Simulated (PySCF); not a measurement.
C2H5S, SMILES C([CH2])S, multiplicity 2. Geometry: ωB97X-D3(BJ)/def2-TZVP. The isomer is the one that the SMILES or the coordinates give; other isomers of the formula were not compared. One conformer was computed; it need not be the lowest.

Computed equilibrium geometry at ωB97X-D3(BJ)/def2-TZVP (PySCF confirms it by a frequency run) as bond lengths and angles (one conformer of several):
Atoms: C1 C2 S3 H4 H5 H6 H7 H8. Bonds (Å): C1–C2 1.474, C1–H4 1.083, C1–H5 1.083, C2–S3 1.843, C2–H6 1.093, C2–H7 1.090, S3–H8 1.339. Bond angles (°): C2–C1–H4 120.3, C2–C1–H5 119.9, H4–C1–H5 118.3, C1–C2–S3 111.6, C1–C2–H6 112.0, C1–C2–H7 112.7, S3–C2–H6 103.3, S3–C2–H7 108.5, H6–C2–H7 108.3, C2–S3–H8 96.4.
Charge 0, spin multiplicity 2.
